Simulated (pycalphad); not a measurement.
All values are pycalphad results on the COST 507 light-alloy database (1999) (1 atm), not direct measurements. The database dates from 1999; later assessments differ in places, in temperatures and in the compounds included. Phase fractions are per mole of atoms.

Q: Give the equilibrium state of Al-15.37Fe-1.58Mn (at.%) at 900 K.

A: AL13FE4, fraction 0.714, with 21.5 Fe, 2.2 Mn at.%; fcc, fraction 0.286, with 0.01 Fe, 0.11 Mn at.%.

Q: Give the equilibrium state of Al-15.37Fe-1.58Mn (at.%) at 950 K.

A: AL13FE4, fraction 0.698, with 21.6 Fe, 2.2 Mn at.%; liquid, fraction 0.302, with 0.97 Fe, 0.26 Mn at.%.

Database names, with the compositions (at.%) that they take in these runs: AL13FE4: Al 76 Fe 21-24 Mn 0-2.
